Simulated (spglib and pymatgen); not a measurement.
Space group P6₃/mmc (No. 194); a = b = 5.2947 Å, c = 8.3155 Å, α = β = 90.00°, γ = 120.00°

| atom | site | symmetry | x | y | z |
|---|---|---|---|---|---|
| Hf | 4f | 3m. | 0.6667 | 0.3333 | 0.0672 |
| Al | 6h | mm2 | 0.1695 | 0.3391 | 0.2500 |
| Pd | 2a | -3m. | 0.0000 | 0.0000 | 0.0000 |

In the conventional cell, repeated periodically, the Al atom at (0.1695, 0.3391, 0.2500) of the first cell is replaced by Sc; no atom relaxes.

### Question
Which space group has the crystal after this change?

### Answer
Orthorhombic, point group mm2 (order 4, from 24), Pearson symbol oS24. Sites in one of the equivalent settings:

Space group Amm2 (No. 38); a = 8.3155 Å, b = 5.2947 Å, c = 9.1707 Å, α = β = γ = 90.00°

```csv
atom,site,symmetry,x,y,z
Hf,4c,.m.,0.1828,0.0000,0.6667
Hf,4c,.m.,0.3172,0.0000,0.3333
Sc,2a,mm2,0.0000,0.0000,0.1695
Al,2b,mm2,0.5000,0.5000,0.3305
Al,4e,m..,0.5000,0.2543,0.0848
Al,4d,m..,0.0000,0.2457,0.4152
Pd,4c,.m.,0.2500,0.0000,0.0000
```

Coordinates from mp-1223870 of the Materials Project (computed, not measured). (spglib and pymatgen; tolerance 0.01 Å.)
